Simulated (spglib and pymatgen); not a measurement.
The cell below is in an arbitrary setting: basis, origin, orientation and order of atoms are not standard.

```xyz
14
Lattice="-8.3114 5.2196 -3.5838 -1.8139 2.6145 4.1098 5.5774 1.5164 4.6633" Properties=species:S:1:pos:R:3 pbc="T T T"
F     -2.3559     5.8604     4.8579
F     -6.0731     7.3899     2.8929
O     -5.3702     4.5095     1.2750
O     -1.2545     1.9983     3.0827
O     -0.3999     4.1626     4.0612
O     -6.8222     4.6100    -2.2973
O     -3.1693     3.3569     1.7219
O     -3.4457     7.2790     1.9190
O     -6.2152     6.4733    -0.4202
O     -2.6265     1.9016    -0.5213
P     -1.1258     2.8299     4.3722
P      1.0083     5.2009     6.9624
Ti    -6.0962     4.5598    -0.5112
Ti    -1.9405     1.9500     1.2807
```

### Question
Reduce this cell to its standard setting and name the space group.

### Answer
Monoclinic, point group 2/m, Pearson symbol mS28; the primitive cell holds 14 atoms. Sites, in one of the equivalent choices of origin:

Space group C2/c (No. 15); a = 7.3520 Å, b = 7.3494 Å, c = 7.4265 Å, α = 90.00°, β = 118.47°, γ = 90.00°

| atom | site | symmetry | x | y | z |
|---|---|---|---|---|---|
| Ti | 4d | -1 | 0.2500 | 0.2500 | 0.5000 |
| P | 4e | 2 | 0.0000 | 0.1197 | 0.7500 |
| O | 8f | 1 | 0.1690 | 0.0035 | 0.4135 |
| O | 8f | 1 | 0.0974 | 0.2427 | 0.6510 |
| F | 4e | 2 | 0.0000 | 0.3302 | 0.2500 |

The structure is the DFT-relaxed one (GGA, GGA+U or r2SCAN) of Materials Project entry mp-1541018. (spglib and pymatgen; tolerance 0.01 Å.)
